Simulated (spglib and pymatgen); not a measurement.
Film: ErAl3, P6₃/mmc (No. 194), a = b = 6.1739 Å, c = 4.5875 Å, α = β = 90.00°, γ = 120.00°.

Substrate: CaF2, Fm-3m (No. 225), a = b = c = 5.5160 Å, α = β = γ = 90.00°; face (110).

**Question.** How well do low-index faces of ErAl3 match CaF2 (110)? Give a small common cell within about 3 % in length and 1 % in angle.

**Answer.** Several could match; the one computed here: lattice matching after Zur and McGill, cells up to 250 Å², about 3 % in length and 1 % in angle, strain as put on the film; geometry alone, chemistry at the interface ignored.

| film face | film meshes | substrate meshes | area (Å²) | side 1 (Å) | side 2 (Å) | angle (°) | strain 1 (%) | strain 2 (%) |
|---|---|---|---|---|---|---|---|---|
| (001) | none | – | – | – | – | – | – | – |
| (100) | none | – | – | – | – | – | – | – |
| (110) | none | – | – | – | – | – | – | – |
| (101) | 3 | 6 | 129.1 | 7.80 | 16.55 | 90.0 | +1.4 | -2.5 |

CaF2: Structure: Materials Project mp-2741, relaxed with DFT.

Coordinates from mp-1184171 of the Materials Project (computed, not measured). Analysis: spglib and pymatgen, 0.01 Å.
